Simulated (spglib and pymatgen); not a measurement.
**NaCu3Te2 in R3m**

Space group R3m, hexagonal axes (No. 160); a = 4.299 Å, b = 4.299 Å, c = 23.834 Å, α = 90.00°, β = 90.00°, γ = 120.00°

```json
[
 {"atom": "Na", "site": "3a", "symmetry": "3m", "x": "0.0000", "y": "0.0000", "z": "0.9927"},
 {"atom": "Cu", "site": "3a", "symmetry": "3m", "x": "0.0000", "y": "0.0000", "z": "0.1394"},
 {"atom": "Cu", "site": "3a", "symmetry": "3m", "x": "0.0000", "y": "0.0000", "z": "0.8644"},
 {"atom": "Cu", "site": "3a", "symmetry": "3m", "x": "0.0000", "y": "0.0000", "z": "0.4584"},
 {"atom": "Te", "site": "3a", "symmetry": "3m", "x": "0.0000", "y": "0.0000", "z": "0.2453"},
 {"atom": "Te", "site": "3a", "symmetry": "3m", "x": "0.0000", "y": "0.0000", "z": "0.7484"}
]
```

**Question.** Expand the sites to the full conventional cell.

**Answer.** 18 atoms, in fractional coordinates:

```json
[
 {"atom": "Na", "x": "0.0000", "y": "0.0000", "z": "0.9927"},
 {"atom": "Na", "x": "0.3333", "y": "0.6667", "z": "0.6594"},
 {"atom": "Na", "x": "0.6667", "y": "0.3333", "z": "0.3260"},
 {"atom": "Cu", "x": "0.0000", "y": "0.0000", "z": "0.1394"},
 {"atom": "Cu", "x": "0.3333", "y": "0.6667", "z": "0.8061"},
 {"atom": "Cu", "x": "0.6667", "y": "0.3333", "z": "0.4727"},
 {"atom": "Cu", "x": "0.0000", "y": "0.0000", "z": "0.8644"},
 {"atom": "Cu", "x": "0.3333", "y": "0.6667", "z": "0.5311"},
 {"atom": "Cu", "x": "0.6667", "y": "0.3333", "z": "0.1977"},
 {"atom": "Cu", "x": "0.0000", "y": "0.0000", "z": "0.4583"},
 {"atom": "Cu", "x": "0.3333", "y": "0.6667", "z": "0.1250"},
 {"atom": "Cu", "x": "0.6667", "y": "0.3333", "z": "0.7917"},
 {"atom": "Te", "x": "0.0000", "y": "0.0000", "z": "0.2453"},
 {"atom": "Te", "x": "0.3333", "y": "0.6667", "z": "0.9120"},
 {"atom": "Te", "x": "0.6667", "y": "0.3333", "z": "0.5786"},
 {"atom": "Te", "x": "0.0000", "y": "0.0000", "z": "0.7484"},
 {"atom": "Te", "x": "0.3333", "y": "0.6667", "z": "0.4151"},
 {"atom": "Te", "x": "0.6667", "y": "0.3333", "z": "0.0817"}
]
```

Structure: Materials Project mp-504928, relaxed with DFT. (spglib and pymatgen; tolerance 0.01 Å.)
